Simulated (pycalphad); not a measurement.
Effect of Mn content in Al-Mn-Fe

Source of the numbers: pycalphad with the COST 507 light-alloy database (1999); pressure 1 atm. The data set is of 1999 and partly superseded. Phase fractions are per mole of atoms.

```tsv
alloy	liquidus (°C)	first solid	solidus (°C)	phases at 527 °C
Al-0.5928Mn-5.122Fe (wt.%)	788	AL13FE4	654	fcc 0.88, AL13FE4 0.12, AL6MN 0.01
Al-1.182Mn-5.107Fe (wt.%)	794	AL13FE4	654	fcc 0.84, AL13FE4 0.09, AL6MN 0.07
Al-1.787Mn-5.091Fe (wt.%)	801	AL13FE4	654	fcc 0.80, AL6MN 0.13, AL13FE4 0.07
Al-2.369Mn-5.076Fe (wt.%)	806	AL13FE4	654	fcc 0.77, AL6MN 0.19, AL13FE4 0.04
Al-6.941Mn-4.956Fe (wt.%)	840	AL13FE4	656	fcc 0.57, AL6MN 0.43
```

Database names, with the compositions (at.%) that they take in these runs: AL13FE4: Al 76 Fe 19-23 Mn 1-5; AL6MN: Al 86 Mn 4-10 Fe 5-10.
